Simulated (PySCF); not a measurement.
Gas-phase reaction: 6 GeHCl3 + GeCl2 → 5 GeCl4 + 2 GeH3

Computed with PySCF (xtb for GFN2) and rigid-rotor harmonic-oscillator thermochemistry at 1 bar. † marks an energy on the PBE0/def2-TZVP geometry and frequencies; other levels use their own. CCSD(T) freezes the core. 6-31G* has spherical d functions here. Open shells (unrestricted): GeH3 (multiplicity 2); the rest are closed-shell singlets. GFN2 has no spin-polarisation term. B3LYP is the form with VWN-RPA correlation. Ge: all electrons, no relativistic terms. GeH3: computed as isolated molecules; such fragments, hydroxides, amides, oligomers or adducts are transient or little studied in the gas. CCSD(T) isn't extrapolated to the basis-set limit; its ΔH°(298 K) is 217.6 kJ in def2-SVP and 244.4 kJ in def2-TZVPP. The harmonic model lacks anharmonicity and excited electronic states, which grow with temperature; levels with a mode under 35 cm⁻¹ are left out.

```tsv
level	ΔE electronic, kJ	ΔH°(298 K), kJ	ΔS°(298 K), J/K	ΔG°(1800 K), kJ
B3LYP/6-31G*	311	300	-69	408
B3LYP/def2-TZVP†	307	297	-68	403
BLYP/def2-TZVP†	321	310	-68	417
CCSD(T)/def2-TZVPP†	255	244	-68	351
GFN2-xTB	473	468	-47	542
PBE/def2-SVP	277	267	-65	369
PBE/def2-TZVP†	291	280	-68	387
PBE0/def2-QZVP†	277	267	-68	373
PBE0/def2-SVP†	265	254	-68	361
r2SCAN/def2-TZVP†	256	245	-68	352
ωB97X-V/def2-TZVP†	277	267	-68	373
```
ΔH° is lowest at CCSD(T)/def2-TZVPP† and highest at GFN2-xTB. No reference value is set beside these.
